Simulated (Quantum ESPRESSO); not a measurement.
# Worked example: self-consistent single point of AlCo (P1, 2 atoms in the cell) in Quantum ESPRESSO

Method: PBE, PSlibrary PAW (PBE) pseudopotentials (plane waves; Quantum ESPRESSO 7.5).

The input file:

```fortran
&control
  calculation = 'scf'
  prefix = 'AlCo'
  outdir = './work'
  pseudo_dir = './'
  verbosity = 'high'
  tprnfor = .true.
  tstress = .true.
/
&system
  ibrav = 0
  nat = 2
  ntyp = 2
  ecutwfc = 50
  ecutrho = 300
  occupations = 'smearing'
  smearing = 'mp'
  degauss = 0.019992
/
&electrons
  conv_thr = 1.0d-10
  mixing_beta = 0.7
/
ATOMIC_SPECIES
Al    26.9815  Al.pbe-n-kjpaw_psl.1.0.0.UPF
Co    58.9332  Co.pbe-n-kjpaw_psl.1.0.0.UPF
CELL_PARAMETERS angstrom
   2.819400000     0.000000000     0.000000000
   0.000000000     2.819400000     0.000000000
   0.000000000     0.000000000     2.819400000
ATOMIC_POSITIONS bohr
Al    0.023986178   -0.002456159   -0.020288620
Co    2.639960740    2.666403077    2.684235538
K_POINTS automatic
8 8 8  0 0 0
```

Output (repeated stretches shortened):

```
     file Al.pbe-n-kjpaw_psl.1.0.0.UPF: wavefunction(s)  3S 3P renormalized
     file Co.pbe-n-kjpaw_psl.1.0.0.UPF: wavefunction(s)  4S 3D renormalized
     G-vector sticks info
     --------------------
     sticks:   dense  smooth     PW     G-vecs:    dense   smooth      PW
     Sum         673     437    145                13205     7123    1357

     bravais-lattice index     =            0
     lattice parameter (alat)  =       5.3279  a.u.
     unit-cell volume          =     151.2400 (a.u.)^3
     number of atoms/cell      =            2
     number of atomic types    =            2
     number of electrons       =        12.00
     number of Kohn-Sham states=           10
     kinetic-energy cutoff     =      50.0000  Ry
     charge density cutoff     =     300.0000  Ry
     scf convergence threshold =      1.0E-10
     mixing beta               =       0.7000
     number of iterations used =            8  plain     mixing
     Exchange-correlation= SLA  PW   PBX  PBC
                           (   1   4   3   4   0   0   0)

     crystal axes: (cart. coord. in units of alat)
               a(1) = (   1.000000   0.000000   0.000000 )
               a(2) = (   0.000000   1.000000   0.000000 )
               a(3) = (   0.000000   0.000000   1.000000 )

     reciprocal axes: (cart. coord. in units 2 pi/alat)
               b(1) = (  1.000000  0.000000  0.000000 )
               b(2) = (  0.000000  1.000000  0.000000 )
               b(3) = (  0.000000  0.000000  1.000000 )

     ./Al.pbe-n-kjpaw_psl.1.0.0.UPF
     Pseudo is Projector augmented-wave + core cor, Zval =  3.0
     Shape of augmentation charge: PSQ
     Using radial grid of 1135 points,  6 beta functions with:
     Q(r) pseudized with 0 coefficients

     ./Co.pbe-n-kjpaw_psl.1.0.0.UPF
     Pseudo is Projector augmented-wave + core cor, Zval =  9.0
     Shape of augmentation charge: PSQ
     Using radial grid of 1193 points,  6 beta functions with:
     Q(r) pseudized with 0 coefficients

     atomic species   valence    mass     pseudopotential
     Al                3.00    26.98150     Al( 1.00)
     Co                9.00    58.93320     Co( 1.00)

     No symmetry found

   Cartesian axes

     site n.     atom                  positions (alat units)
         1        Al     tau(   1) = (   0.0045020  -0.0004610  -0.0038080  )
         2        Co     tau(   2) = (   0.4954980   0.5004610   0.5038080  )

   Crystallographic axes

     site n.     atom                  positions (cryst. coord.)
         1        Al     tau(   1) = (  0.0045020 -0.0004610 -0.0038080  )
         2        Co     tau(   2) = (  0.4954980  0.5004610  0.5038080  )

     number of k points=   260  Methfessel-Paxton smearing, width (Ry)=  0.0200
                       cart. coord. in units 2pi/alat
        k(    1) = (   0.0000000   0.0000000   0.0000000), wk =   0.0039062
        k(    2) = (   0.0000000   0.0000000   0.1250000), wk =   0.0078125
        k(    3) = (   0.0000000   0.0000000   0.2500000), wk =   0.0078125
   [... 257 lines left out ...]

     Dense  grid:    13205 G-vectors     FFT dimensions: (  30,  30,  30)

     Smooth grid:     7123 G-vectors     FFT dimensions: (  24,  24,  24)

     Initial potential from superposition of free atoms

     starting charge      11.9975, renormalised to      12.0000

     Self-consistent Calculation

     iteration #  1     ecut=    50.00 Ry     beta= 0.70
     Davidson diagonalization with overlap

---- Real-time Memory Report at c_bands before calling an iterative solver
            89 MiB given to the printing process from OS
            55 MiB allocation reported by mallinfo(arena+hblkhd)
------------------
     ethr =  1.00E-02,  avg # of iterations =  4.7

     total energy              =    -201.53941219 Ry
     estimated scf accuracy    <       0.14930852 Ry

     iteration #  2     ecut=    50.00 Ry     beta= 0.70
     Davidson diagonalization with overlap

---- Real-time Memory Report at c_bands before calling an iterative solver
           128 MiB given to the printing process from OS
            60 MiB allocation reported by mallinfo(arena+hblkhd)
------------------
     ethr =  1.24E-03,  avg # of iterations =  3.2

     total energy              =    -201.41589146 Ry
     estimated scf accuracy    <       2.25797690 Ry

     iteration #  3     ecut=    50.00 Ry     beta= 0.70
     Davidson diagonalization with overlap

---- Real-time Memory Report at c_bands before calling an iterative solver
           129 MiB given to the printing process from OS
            60 MiB allocation reported by mallinfo(arena+hblkhd)
------------------
     ethr =  1.24E-03,  avg # of iterations =  2.3

     total energy              =    -201.64266330 Ry
     estimated scf accuracy    <       0.00737959 Ry

   [... 6 blocks of this kind left out ...]

     iteration # 10     ecut=    50.00 Ry     beta= 0.70
     Davidson diagonalization with overlap

---- Real-time Memory Report at c_bands before calling an iterative solver
           130 MiB given to the printing process from OS
            62 MiB allocation reported by mallinfo(arena+hblkhd)
------------------
     ethr =  8.46E-11,  avg # of iterations =  2.5

     total energy              =    -201.64585513 Ry
     estimated scf accuracy    <          4.0E-10 Ry

     iteration # 11     ecut=    50.00 Ry     beta= 0.70
     Davidson diagonalization with overlap

---- Real-time Memory Report at c_bands before calling an iterative solver
           130 MiB given to the printing process from OS
            62 MiB allocation reported by mallinfo(arena+hblkhd)
------------------
     ethr =  3.31E-12,  avg # of iterations =  3.4

     End of self-consistent calculation

          k = 0.0000 0.0000 0.0000 (   895 PWs)   bands (ev):

     1.3858   9.6140   9.6147  11.8701  11.8718  11.8722  18.8486  18.8508
    18.8529  21.6105

     occupation numbers
     1.0000   1.0000   1.0000   1.0000   1.0000   1.0000  -0.0000  -0.0000
    -0.0000  -0.0000

          k = 0.0000 0.0000 0.1250 (   904 PWs)   bands (ev):

     1.6874   9.5702   9.6994  11.7115  11.7124  11.8885  16.7389  19.2667
    19.2679  21.5627

     occupation numbers
     1.0000   1.0000   1.0000   1.0000   1.0000   1.0000  -0.0000  -0.0000
    -0.0000  -0.0000

   [... 258 blocks of this kind left out ...]

     the Fermi energy is    12.7454 ev

!    total energy              =    -201.64585513 Ry
     estimated scf accuracy    <          4.1E-11 Ry
     smearing contrib. (-TS)   =      -0.00013275 Ry
     internal energy E=F+TS    =    -201.64572238 Ry

     The total energy is F=E-TS. E is the sum of the following terms:
     one-electron contribution =      -7.54798721 Ry
     hartree contribution      =      18.65993481 Ry
     xc contribution           =     -35.47217204 Ry
     ewald contribution        =     -56.05319813 Ry
     one-center paw contrib.   =    -121.23229981 Ry
      -> PAW hartree energy AE =      66.29836601 Ry
      -> PAW hartree energy PS =     -66.13158934 Ry
      -> PAW xc energy AE      =    -156.57583012 Ry
      -> PAW xc energy PS      =      35.17675364 Ry
      -> total E_H with PAW    =      18.82671148 Ry
      -> total E_XC with PAW   =    -156.87124852 Ry

     convergence has been achieved in  11 iterations

     Forces acting on atoms (cartesian axes, Ry/au):

     atom    1 type  1   force =    -0.00829388    0.00085104    0.00701950
     atom    2 type  2   force =     0.00829388   -0.00085104   -0.00701950

     Total force =     0.015413     Total SCF correction =     0.000000

          total   stress  (Ry/bohr**3)                   (kbar)     P=       63.95
   0.00043328  -0.00000088  -0.00000723           63.74       -0.13       -1.06
  -0.00000088   0.00043666   0.00000074           -0.13       64.23        0.11
  -0.00000723   0.00000074   0.00043425           -1.06        0.11       63.88

   JOB DONE.
```

The run converged in 11 iterations.

The starting cell comes from a database of computed structures (which also holds hypothetical and non-ambient phases and stackings), without a prior relaxation at this level. Its atoms were displaced at random from the sites of space group no. 221. Spin polarisation is off. With a pressure of about 6 GPa the cell is away from its equilibrium volume at this level.
